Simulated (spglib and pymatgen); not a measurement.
Total pair distribution g(r) of the ideal crystal, all pairs weighted alike, broadened by a Gaussian of σ = 0.08 Å:

```
r (Å) | g(r)
      2.7 |  0.00
      2.8 | # 0.19
      2.9 | ########## 2.14
      3.0 | ############################## 6.06
      3.1 | ######################## 4.94
      3.2 | ###### 1.13
      3.3 |  0.06
      3.4 |  0.00
      3.5 |  0.00
      3.6 |  0.00
      3.7 |  0.00
      3.8 |  0.00
      3.9 |  0.00
      4.0 |  0.07
      4.1 | #### 0.82
      4.2 | ################## 3.72
      4.3 | ############################## 6.15
      4.4 | ############### 3.13
      4.5 | ### 0.59
      4.6 |  0.04
      4.7 |  0.00
      4.8 |  0.00
      4.9 |  0.00
      5.0 |  0.04
      5.1 | ### 0.58
      5.2 | ########### 2.32
      5.3 | ############# 2.61
      5.4 | #### 0.83
      5.5 |  0.07
      5.6 |  0.00
      5.7 |  0.00
      5.8 |  0.02
      5.9 | # 0.30
      6.0 | ##### 1.13
```

Question: Pick the candidate that matches the pair distribution.
(A) Hg2SeS, P-4m2 (No. 115), a = b = 4.2901 Å, c = 6.0591 Å, α = β = γ = 90.00°
(B) Ni3(PbSe)2, R-3m, hexagonal axes (No. 166), a = b = 5.7127 Å, c = 14.5304 Å, α = β = 90.00°, γ = 120.00°
(C) Pb2SeS, R-3m, hexagonal axes (No. 166), a = b = 4.2967 Å, c = 21.0467 Å, α = β = 90.00°, γ = 120.00°
(D) ZrSeS, P3m1 (No. 156), a = b = 3.7500 Å, c = 6.2348 Å, α = β = 90.00°, γ = 120.00°

Answer: C, Pb2SeS, R-3m, hexagonal axes (No. 166), a = b = 4.2967 Å, c = 21.0467 Å, α = β = 90.00°, γ = 120.00°

Other candidates: Hg2SeS, DFT-relaxed, Materials Project mp-1223907; ZrSeS, DFT-relaxed, Materials Project mp-1215215; Ni3(PbSe)2, DFT-relaxed, Materials Project mp-19747.

Structure: Materials Project mp-1219926, relaxed with DFT. By spglib and pymatgen, symprec 0.01 Å.
